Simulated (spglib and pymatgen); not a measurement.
Simulated powder pattern, Fe Kα, λ = 1.93735 Å (kinematic, ideal powder, no thermal factors, no anomalous dispersion; the 14 strongest lines at most, above 1 %, up to 2θ = 90°):

| 2θ (°) | I/Imax (%) |
|---|---|
| 31.31 | 3.3 |
| 36.31 | 100 |
| 52.29 | 74 |
| 62.23 | 1.8 |
| 65.33 | 26 |
| 77.10 | 12 |
| 88.34 | 37 |

**Question.** To which candidate does the pattern belong?
A. TbSb, Fm-3m (No. 225), a = b = c = 6.2174 Å, α = β = γ = 90.00°
B. TbHg, Pm-3m (No. 221), a = b = c = 3.7113 Å, α = β = γ = 90.00°
C. TbS, Fm-3m (No. 225), a = b = c = 5.5369 Å, α = β = γ = 90.00°
D. GaSb, F-43m (No. 216), a = b = c = 6.1372 Å, α = β = γ = 90.00°

**Answer.** A, TbSb, Fm-3m (No. 225), a = b = c = 6.2174 Å, α = β = γ = 90.00°

Other candidates: GaSb, DFT-relaxed, Materials Project mp-1156; TbHg, DFT-relaxed, Materials Project mp-2054; TbS, DFT-relaxed, Materials Project mp-1610.

Structure: Materials Project mp-2724, relaxed with DFT. By spglib and pymatgen, symprec 0.01 Å.
